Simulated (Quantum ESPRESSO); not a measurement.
Quadrupole interaction in RbH (changed cell)

```xyz
2
Lattice="0.0000 2.9740 3.0642 2.9740 0.0000 3.0642 2.9740 2.9740 0.0000" Properties=species:S:1:pos:R:3 pbc="T T T"
Rb     2.9740     2.9740     3.0642
H      0.0000     0.0000     0.0000
```
The cell was made here from a computed Materials Project entry: strained by +2 % along the cube axis and by -1 % across it, atoms relaxed (PBE without dispersion, pw.x of a modified build of Quantum ESPRESSO, symmetry kept). The parent is RbH in Fm-3m; whether this form has been observed was not checked. Stability against distortions was not tested.

Convention: |Vzz| is the largest principal value, η_Q = (Vxx − Vyy)/Vzz, |C_Q| = |eQVzz/h|. Cores are frozen. Rb had no test against all-electron runs.

Quadrupole moments taken as inputs (sizes, barn, from the tables of PySCF and pymatgen): ⁸⁵Rb 0.276, ²H 0.00286.

### Question
What do the calculations give at each independent site (field gradients by a PBE PAW density (pw.x of Quantum ESPRESSO, JTH datasets) with the all-electron reconstruction of Petrilli and co-workers, 30 Ha, k-mesh 7×7×7 through Γ)?

### Answer
| site | site symmetry | Vzz (a.u.) | η_Q | ∣C_Q∣ (MHz) |
|---|---|---|---|---|
| Rb (atom 1) | 4/mmm | 0.123 | 0.00 | 7.95 (⁸⁵Rb) |
| H (atom 2) | 4/mmm | under 0.02 | – | under 0.013 (²H) |
